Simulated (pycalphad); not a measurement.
All values are pycalphad results on the COST 507 light-alloy database (1999) (1 atm), not direct measurements. The data set is of 1999 and partly superseded. Diffusion is slow at the low end, where real alloys seldom reach equilibrium.

Q: How does the equilibrium phase assembly of Ti-34Nb (at.%) change on cooling from 2850 K to 500 K?

A: 
| T (K) | phases above | phases below |
|---|---|---|
| 2185.6 | LIQUID | BCC_A2 + LIQUID |
| 2091.0 | BCC_A2 + LIQUID | BCC_A2 |
| 897.2 | BCC_A2 | BCC_A2 + HCP_A3 |
Changes were sought between steps of 50 K, so a narrower field can be missed.

BCC_A2 is bcc; HCP_A3 is hcp.
